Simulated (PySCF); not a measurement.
Gas-phase reaction: 3 COS + 2 O₃ → 3 SO₂ + 3 CO

Computed with PySCF and rigid-rotor harmonic-oscillator thermochemistry at 1 bar. The comparison is the NASA 1993 polynomial table, which mixes measured and estimated data. After a fit of one offset per element over all species, the range-separated, M06-2X, PBE0/def2-QZVP and CCSD(T)/def2-TZVPP enthalpies, where run, lie to one side of the table for O₃ (+19 kJ/mol): a fault of the table's entry, another state or a shared error of the levels is possible; this was not checked at source. † marks an energy on the PBE0/def2-TZVP geometry and frequencies; other levels use their own. CCSD(T) freezes the core. 6-31G* has spherical d functions here. All species are closed-shell singlets. B3LYP is the form with VWN-RPA correlation. CCSD(T) isn't extrapolated to the basis-set limit. Strong static correlation: O₃. Warning, large T1 diagnostic: O₃, SO₂ (CCSD(T)/def2-TZVPP†).

```tsv
level	ΔH°(298 K), kJ
table	-1090.5
B3LYP/6-31G*	___
B3LYP/def2-TZVP†	-987.1
CCSD(T)/def2-TZVPP†	-1047.9
HF/6-31G*	___
M06-2X/def2-TZVP†	___
PBE0/def2-QZVP†	___
ωB97X-V/def2-TZVP†	-1050.7
```

Q: Some entries are withheld; supply them.

A: 
- B3LYP/6-31G*, ΔH°(298 K), kJ: -724.1
- HF/6-31G*, ΔH°(298 K), kJ: -1104.2
- M06-2X/def2-TZVP†, ΔH°(298 K), kJ: -1091.9
- PBE0/def2-QZVP†, ΔH°(298 K), kJ: -979.7
